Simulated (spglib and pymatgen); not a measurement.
Space group R32, hexagonal axes (No. 155); a = b = 6.0697 Å, c = 45.6413 Å, α = β = 90.00°, γ = 120.00°

| atom | site | symmetry | x | y | z |
|---|---|---|---|---|---|
| Na | 6c | 3. | 0.0000 | 0.0000 | 0.4167 |
| Na | 6c | 3. | 0.0000 | 0.0000 | 0.0834 |
| Ta | 6c | 3. | 0.0000 | 0.0000 | 0.1667 |
| Ta | 3b | 32 | 0.0000 | 0.0000 | 0.5000 |
| Ta | 9d | .2 | 0.0000 | 0.3334 | 0.0000 |
| Se | 18f | 1 | 0.3315 | 0.3315 | 0.2027 |
| Se | 18f | 1 | 0.3344 | 0.3334 | 0.0360 |

Q: List the strongest reflections for Cu Kα1 radiation (λ = 1.54056 Å).

A: Simulated powder pattern, Cu Kα1, λ = 1.54056 Å (kinematic, ideal powder, no thermal factors, no anomalous dispersion; the 30 strongest lines at most, above 1 %, up to 2θ = 90°):

| 2θ (°) | I/Imax (%) | hkl |
|---|---|---|
| 11.62 | 100 | (0006) |
| 23.37 | 1.3 | (0 0 0 12) |
| 29.41 | 3.7 | (1 1 -2 0) |
| 30.00 | 43 | (1 1 -2 3) |
| 31.72 | 3.9 | (1 1 -2 6) |
| 34.41 | 30 | (1 1 -2 9) |
| 37.90 | 56 | (1 1 -2 12) |
| 42.01 | 18 | (1 1 -2 15) |
| 46.64 | 16 | (1 1 -2 18) |
| 47.79 | 7.5 | (0 0 0 24) |
| 51.69 | 9.8 | (1 1 -2 21) |
| 52.16 | 24 | (3 0 -3 0) |
| 53.63 | 14 | (0 3 -3 6)+(3 0 -3 6) |
| 60.84 | 3.7 | (0 0 0 30) |
| 61.35 | 5.9 | (2 2 -4 3) |
| 62.88 | 5.5 | (1 1 -2 27) |
| 63.99 | 5.2 | (2 2 -4 9) |
| 66.26 | 11 | (2 2 -4 12) |
| 69.12 | 4.2 | (2 2 -4 15) |
| 72.54 | 4.5 | (2 2 -4 18) |
| 73.42 | 13 | (3 0 -3 24)+(0 3 -3 24) |
| 75.47 | 3.3 | (1 1 -2 33) |
| 76.50 | 3.2 | (2 2 -4 21) |
| 82.36 | 2.2 | (1 1 -2 36) |
| 84.22 | 9.2 | (0 3 -3 30)+(3 0 -3 30) |
| 84.66 | 5.0 | (4 1 -5 3)+(1 4 -5 3) |
| 86.02 | 2.4 | (2 2 -4 27) |
| 87.02 | 4.7 | (1 4 -5 9)+(4 1 -5 9) |
| 89.08 | 10 | (4 1 -5 12)+(1 4 -5 12) |
| 89.73 | 2.2 | (1 1 -2 39) |

The structure is the DFT-relaxed one (GGA, GGA+U or r2SCAN) of Materials Project entry mp-1221424. Worked out with spglib and pymatgen to 0.01 Å.
